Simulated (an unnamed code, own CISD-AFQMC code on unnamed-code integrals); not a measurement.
CH5BSi, SMILES `BC=[SiH2]` (charge 0, multiplicity 1).

Z-matrix (Å, degrees):
```
C
H 1 1.0848
B 1 1.5117 2 122.51
H 3 1.1948 1 121.77 2 -0.38
H 3 1.1981 4 118.32 1 179.86
Si 1 1.7171 2 120.38 3 -179.39
H 6 1.4722 1 121.50 2 179.99
H 6 1.4798 7 113.12 5 179.64
```
Charge 0, spin multiplicity 1.

Frozen-core energies in cc-pVDZ from the unnamed code at a geometry from B3LYP-D3(BJ)/def2-TZVP; the HF reference has <S^2> = 0.00 and the T1 diagnostic is 0.013.

```
level  energy (Ha)
-----  -----------
HF      -354.33109
MP2     -354.65064
CCSD    -354.69393
```

Task: Estimate the energies of CCSD(T), CCSDT, phaseless AFQMC, CISD trial (own CISD-AFQMC code on the unnamed code integrals; ±0.39 mHa) and CCSDT(Q), and give each level's difference from CCSDT(Q).

Result: 
```csv
level,energy (Ha),difference from CCSDT(Q) (mHa)
MP2,-354.65064,58.23
CCSD,-354.69393,14.94
CCSD(T),-354.70681,2.07
CCSDT,-354.70797,0.91
"phaseless AFQMC, CISD trial (own CISD-AFQMC code on the unnamed code integrals; ±0.39 mHa)",-354.70852,0.35
CCSDT(Q),-354.70887,0.00
```
